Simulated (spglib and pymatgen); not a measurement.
The cell below is in an arbitrary setting: basis, origin, orientation and order of atoms are not standard.

```yaml
crystal:
  lattice:
    - [9.09980, -0.74431, -0.21740]
    - [7.94315, -0.77573, 4.43985]
    - [-5.77041, -3.02857, -6.39827]
  atoms:
    - { symbol: Ag, position: [0.73778, 0.63561, 0.14409] }
    - { symbol: Ag, position: [0.90445, 0.13561, 0.31076] }
    - { symbol: Ce, position: [0.27072, 0.43601, 0.27783] }
    - { symbol: Ce, position: [0.77072, 0.93601, 0.77783] }
    - { symbol: Sn, position: [0.16003, 0.21336, 0.72184] }
    - { symbol: Sn, position: [0.32670, 0.71336, 0.88851] }
```

Problem. Find the space group, the conventional cell and the occupied Wyckoff positions.

Solution. Hexagonal, point group 6mm, Pearson symbol hP6; the primitive cell holds 6 atoms. Sites, in one of the equivalent choices of origin:

Space group P6₃mc (No. 186); a = b = 4.799 Å, c = 7.770 Å, α = β = 90.00°, γ = 120.00°

```
atom  site  symmetry       x       y       z
----  ----  --------  ------  ------  ------
Ce      2a       3m.  0.0000  0.0000  0.2317
Ag      2b       3m.  0.3333  0.6667  0.0321
Sn      2b       3m.  0.3333  0.6667  0.4543
```

Coordinates from mp-31420 of the Materials Project (computed, not measured). Analysis: spglib and pymatgen, 0.01 Å.
